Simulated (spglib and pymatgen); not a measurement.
## La2Ga10Ni structure problem

La$_{2}$Ga$_{10}$Ni: tetragonal, a = 4.3933 Å, b = 4.3933 Å, c = 26.3027 Å, α = 90.00°, β = 90.00°, γ = 90.00°.

Q: Compute d for (1 -2 2) and (123) and their interplanar angle.

A: d(1 -2 2) = 1.943 Å, d(123) = 1.917 Å, angle between normals 123.1°; both lie in the zone [-10 -1 4].

Q: Give the spacings of the planes (-1 1 0) and (2 2 -1) and the angle between them.

A: d(-1 1 0) = 3.107 Å, d(2 2 -1) = 1.551 Å, angle between normals 90.0°; both lie in the zone [-1 -1 -4].

Q: Compute d for (132) and (203) and their interplanar angle.

A: d(132) = 1.382 Å, d(203) = 2.131 Å, angle between normals 70.7°; both lie in the zone [9 1 -6].

Coordinates from mp-1104497 of the Materials Project (computed, not measured). Analysis: spglib and pymatgen, 0.01 Å.
